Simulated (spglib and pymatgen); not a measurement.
Film: Eu(CdP)2, P-3m1 (No. 164), a = b = 4.3397 Å, c = 7.1326 Å, α = β = 90.00°, γ = 120.00°.

Substrate: MgO, Fm-3m (No. 225), a = b = c = 4.1940 Å, α = β = γ = 90.00°; face (111).

Problem. Find a small coincidence cell for low-index faces of Eu(CdP)2 on MgO (111), and its misfit.

Solution. Several could match; the one computed here: lattice matching after Zur and McGill, cells up to 250 Å², about 3 % in length and 1 % in angle, strain as put on the film; geometry alone, chemistry at the interface ignored.

```json
[
 {"film face": "(001)", "film meshes": "4", "substrate meshes": "9", "area (Å²)": "68.5", "side 1 (Å)": "8.90", "side 2 (Å)": "8.90", "angle (°)": "60.0", "strain 1 (%)": "+2.5", "strain 2 (%)": "+2.5"},
 {"film face": "(100)", "film meshes": "none", "substrate meshes": "–", "area (Å²)": "–", "side 1 (Å)": "–", "side 2 (Å)": "–", "angle (°)": "–", "strain 1 (%)": "–", "strain 2 (%)": "–"},
 {"film face": "(110)", "film meshes": "none", "substrate meshes": "–", "area (Å²)": "–", "side 1 (Å)": "–", "side 2 (Å)": "–", "angle (°)": "–", "strain 1 (%)": "–", "strain 2 (%)": "–"},
 {"film face": "(012)", "film meshes": "2", "substrate meshes": "12", "area (Å²)": "91.4", "side 1 (Å)": "8.90", "side 2 (Å)": "10.27", "angle (°)": "90.0", "strain 1 (%)": "+2.5", "strain 2 (%)": "-0.9"}
]
```

MgO: Coordinates from mp-1265 of the Materials Project (computed, not measured).

Coordinates from mp-22609 of the Materials Project (computed, not measured). (spglib and pymatgen; tolerance 0.01 Å.)
